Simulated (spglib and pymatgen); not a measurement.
# AgI in I-4m2

Space group I-4m2 (No. 119); a = b = 4.789 Å, c = 6.390 Å, α = β = γ = 90.00°

```
atom  site  symmetry       x       y       z
----  ----  --------  ------  ------  ------
Ag      2d      -4m2  0.5000  0.0000  0.2500
I       2a      -4m2  0.0000  0.0000  0.0000
```

Q: List all atoms of the conventional cell.

A: 4 atoms, in fractional coordinates:

```
atom       x       y       z
----  ------  ------  ------
Ag    0.0000  0.5000  0.7500
Ag    0.5000  0.0000  0.2500
I     0.0000  0.0000  0.0000
I     0.5000  0.5000  0.5000
```

Coordinates from mp-684580 of the Materials Project (computed, not measured). (spglib and pymatgen; tolerance 0.01 Å.)
